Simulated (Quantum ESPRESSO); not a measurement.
```
CELL_PARAMETERS angstrom
     -3.13619     3.13619     4.55329
      3.13619    -3.13619     4.55329
      3.13619     3.13619    -4.55329
ATOMIC_POSITIONS crystal
  K  0.50000 0.50000 0.00000
  Rb 0.75000 0.25000 0.50000
  Rb 0.25000 0.75000 0.50000
  Sc 0.00000 0.00000 0.00000
  F  0.72204 0.83849 0.56053
  F  0.27796 0.16151 0.43947
  F  0.83849 0.27796 0.11645
  F  0.16151 0.72204 0.88355
  F  0.22227 0.22227 0.00000
  F  0.77773 0.77773 0.00000
```
The geometry is a computed Materials Project entry, not a measured one. It is KRb2ScF6 in I4/m; whether this form has been observed was not checked. Stability against distortions was not tested. The run has no spin polarisation.

A lattice sum over point charges, one formal value an element (K +1, Rb +1, Sc +3, F -1), with no Sternheimer factor, costs far less than a self-consistent run. Taken along the main axis of each site's self-consistent tensor, it gives:

```csv
site,"V along that axis, point charges (a.u.)"
"Rb (atoms 2, 3)",-0.007
Sc (atom 4),0.002
"F1 (atoms 5, 6, 7, 8)",0.090
"F2 (atoms 9, 10)",0.090
```

**Question.** How do the values of PBE PAW (JTH datasets; density from pw.x of a modified build of Quantum ESPRESSO, gradients reconstructed from it by a script) compare?

**Answer.** 
```tsv
site	Vzz, PAW (a.u.)	PAW over point charges
Rb	-0.404	61
Sc	0.038	–
F1	0.194	2.2
F2	0.155	1.7
```
  Cores are frozen. Against all-electron runs on small test molecules, this scheme's |Vzz| missed by −11 % on Sc, −6 to +4 % (−29 % in KF) on F. Rb had no test against all-electron runs.
